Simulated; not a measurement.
Space group Fm-3m (No. 225); a = b = c = 5.972 Å, α = β = γ = 90.00°

```csv
atom,site,symmetry,x,y,z
Pt,4a,m-3m,0.0000,0.0000,0.0000
S,8c,-43m,0.2500,0.2500,0.2500
```

Question: Expand the sites to the full conventional cell.

Answer: 12 atoms, in fractional coordinates:

```csv
atom,x,y,z
Pt,0.0000,0.0000,0.0000
Pt,0.0000,0.5000,0.5000
Pt,0.5000,0.0000,0.5000
Pt,0.5000,0.5000,0.0000
S,0.2500,0.2500,0.2500
S,0.2500,0.2500,0.7500
S,0.2500,0.7500,0.2500
S,0.2500,0.7500,0.7500
S,0.7500,0.2500,0.2500
S,0.7500,0.2500,0.7500
S,0.7500,0.7500,0.2500
S,0.7500,0.7500,0.7500
```

Cell and atoms are relaxed ones (PBE, not spin-polarised, no dispersion term). These elements were put into this structure type; it need not be a real phase. By spglib and pymatgen, symprec 0.01 Å.
